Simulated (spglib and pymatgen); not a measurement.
Space group Cc (No. 9); a = 6.031 Å, b = 10.399 Å, c = 14.952 Å, α = γ = 90.00°, β = 92.57°

| atom | site | symmetry | x | y | z |
|---|---|---|---|---|---|
| Ba | 4a | 1 | 0.0072 | 0.6663 | 0.0929 |
| Ba | 4a | 1 | 0.4905 | 0.1649 | 0.4045 |
| Ba | 4a | 1 | 0.0009 | 0.0068 | 0.2497 |
| Bi | 4a | 1 | 0.4984 | 0.4995 | 0.4985 |
| Ru | 4a | 1 | 0.0194 | 0.3337 | 0.1645 |
| Ir | 4a | 1 | 0.9809 | 0.3340 | 0.3340 |
| O | 4a | 1 | 0.3167 | 0.0911 | 0.5726 |
| O | 4a | 1 | 0.1844 | 0.4078 | 0.4307 |
| O | 4a | 1 | 0.2786 | 0.4045 | 0.1047 |
| O | 4a | 1 | 0.2194 | 0.0947 | 0.8971 |
| O | 4a | 1 | 0.0444 | 0.1726 | 0.0960 |
| O | 4a | 1 | 0.4561 | 0.6731 | 0.4072 |
| O | 4a | 1 | 0.0007 | 0.4892 | 0.2490 |
| O | 4a | 1 | 0.2312 | 0.2602 | 0.2632 |
| O | 4a | 1 | 0.2714 | 0.2409 | 0.7354 |

Primitive lattice vectors (Å):
```
 3.0153  -5.1996   0.0000
 3.0153   5.1996   0.0000
-0.6693   0.0000  14.9374
```

Question: Give the reciprocal lattice vectors (with 2π) and the volume of the Brillouin zone.

Answer: rows in 1/Å:
```
 1.0419  -0.6042   0.0467
 1.0419   0.6042   0.0467
 0.0000   0.0000   0.4206
```

Zone volume 0.5296 Å⁻³.

Question: How many irreducible k-points remain of a Γ-centred 5×5×2 mesh, with time reversal?

Answer: 18 of 50.

Coordinates from mp-1228361 of the Materials Project (computed, not measured). (spglib and pymatgen; tolerance 0.01 Å.)
